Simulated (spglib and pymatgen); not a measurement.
TiPt: orthorhombic, a = 4.6003 Å, b = 2.7682 Å, c = 4.8503 Å, α = 90.00°, β = 90.00°, γ = 90.00°.

### Question
Compute d for (-1 0 2) and (210) and their interplanar angle.

### Answer
d(-1 0 2) = 2.145 Å, d(210) = 1.769 Å, angle between normals 111.0°; both lie in the zone [-2 4 -1].

### Question
Give the spacings of the planes (-2 1 2) and (001) and the angle between them.

### Answer
d(-2 1 2) = 1.429 Å, d(001) = 4.850 Å, angle between normals 53.9°; both lie in the zone [120].

### Question
Give the spacings of the planes (212) and (-1 2 0) and the angle between them.

### Answer
d(212) = 1.429 Å, d(-1 2 0) = 1.325 Å, angle between normals 71.6°; both lie in the zone [-4 -2 5].

Structure: Materials Project mp-998949, relaxed with DFT. Worked out with spglib and pymatgen to 0.01 Å.
